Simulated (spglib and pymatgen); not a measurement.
# MgMn₃Te₄ structure problem

```cif
data_MgMn3Te4
_chemical_formula_sum 'Mg1 Mn3 Te4'
_space_group_name_H-M_alt 'P-4m2'
_space_group_IT_number 115
_space_group_name_Hall 'P -4 -2'
_cell_length_a 4.53262
_cell_length_b 4.53262
_cell_length_c 12.75082
_cell_angle_alpha 90.000
_cell_angle_beta 90.000
_cell_angle_gamma 90.000
loop_
_atom_site_label
_atom_site_type_symbol
_atom_site_symmetry_multiplicity
_atom_site_Wyckoff_symbol
_atom_site_fract_x
_atom_site_fract_y
_atom_site_fract_z
_atom_site_occupancy
Mg1 Mg 1 a 0.00000 0.00000 0.00000 1
Mn1 Mn 2 f 0.50000 0.50000 0.25241 1
Mn2 Mn 1 d 0.00000 0.00000 0.50000 1
Te1 Te 2 g 0.50000 0.00000 0.37594 1
Te2 Te 2 g 0.00000 0.50000 0.12904 1
```

Task: Compute the powder pattern for Cu Kα1 radiation (λ = 1.54056 Å).

Result: Simulated powder pattern, Cu Kα1, λ = 1.54056 Å (kinematic, ideal powder, no thermal factors, no anomalous dispersion; the 30 strongest lines at most, above 1 %, up to 2θ = 90°):

```tsv
2θ (°)	d (Å)	I/Imax (%)	hkl
6.93	12.751	2.0	(001)
24.07	3.694	100	(102)
27.81	3.205	11	(110)
27.97	3.188	5.3	(004)
39.74	2.266	22	(200)
39.85	2.260	44	(114)
47.00	1.932	32	(212)
47.20	1.924	16	(106)
49.29	1.847	4.5	(204)
57.46	1.603	7.2	(220)
57.80	1.594	3.5	(008)
63.19	1.470	6.5	(302)
63.36	1.467	13	(216)
65.01	1.433	2.1	(310)
65.09	1.432	2.1	(224)
65.33	1.427	2.0	(118)
72.20	1.307	14	(314)
72.43	1.304	7.0	(208)
77.30	1.233	7.2	(322)
77.44	1.231	3.5	(306)
77.74	1.227	3.4	(1 0 10)
85.65	1.133	2.3	(400)
85.94	1.130	4.4	(228)
```

Coordinates from mp-1221976 of the Materials Project (computed, not measured). By spglib and pymatgen, symprec 0.01 Å.
